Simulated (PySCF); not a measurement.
Gas-phase reaction: HSiNH₂ + 3 SiH₃ = NH₂ + i-Si₄H₁₀

Method: PySCF energies plus ideal-gas RRHO corrections (1 bar). † marks an energy on the PBE0/def2-TZVP geometry and frequencies; other levels use their own. MP2 freezes the core. 6-31G* has spherical d functions here. Open shells (unrestricted): SiH₃ (multiplicity 2), NH₂ (multiplicity 2); the rest are closed-shell singlets. B3LYP is the form with VWN-RPA correlation. HSiNH₂: computed as isolated molecules; such fragments, hydroxides, amides, oligomers or adducts are transient or little studied in the gas. MP2 isn't extrapolated to the basis-set limit; its ΔH°(298 K) is -331.7 kJ in def2-SVP and -351.7 kJ in def2-TZVPP. The harmonic model lacks anharmonicity and excited electronic states, which grow with temperature; levels with a mode under 35 cm⁻¹ are left out. Internal rotation in HSiNH₂, i-Si₄H₁₀ is treated as a harmonic vibration of one conformer, which makes the entropy rough.

ΔH° and ΔS° at 298 K: B3LYP/6-31G* -333 kJ, -292 J/K; BLYP/def2-TZVP† -300 kJ, -293 J/K; HF/def2-TZVP† -287 kJ, -293 J/K; M06-2X/def2-TZVP† -329 kJ, -293 J/K; MP2/def2-TZVPP† -352 kJ, -293 J/K.

**Question.** With the heat capacities included, give log10 K (1 bar) at 1000, 1200, 1600, 2000, 2500 K from B3LYP/6-31G*, BLYP/def2-TZVP†, HF/def2-TZVP†, M06-2X/def2-TZVP†, MP2/def2-TZVPP†.

**Answer.** 
```json
[
 {"T (K)": "1000", "B3LYP/6-31G*": "2.8", "BLYP/def2-TZVP†": "1.1", "HF/def2-TZVP†": "0.4", "M06-2X/def2-TZVP†": "2.6", "MP2/def2-TZVPP†": "3.8"},
 {"T (K)": "1200", "B3LYP/6-31G*": "0.2", "BLYP/def2-TZVP†": "-1.3", "HF/def2-TZVP†": "-1.8", "M06-2X/def2-TZVP†": "0.0", "MP2/def2-TZVPP†": "0.9"},
 {"T (K)": "1600", "B3LYP/6-31G*": "-3.1", "BLYP/def2-TZVP†": "-4.2", "HF/def2-TZVP†": "-4.6", "M06-2X/def2-TZVP†": "-3.3", "MP2/def2-TZVPP†": "-2.5"},
 {"T (K)": "2000", "B3LYP/6-31G*": "-5.0", "BLYP/def2-TZVP†": "-5.9", "HF/def2-TZVP†": "-6.2", "M06-2X/def2-TZVP†": "-5.1", "MP2/def2-TZVPP†": "-4.5"},
 {"T (K)": "2500", "B3LYP/6-31G*": "-6.4", "BLYP/def2-TZVP†": "-7.1", "HF/def2-TZVP†": "-7.4", "M06-2X/def2-TZVP†": "-6.5", "MP2/def2-TZVPP†": "-6.0"}
]
```
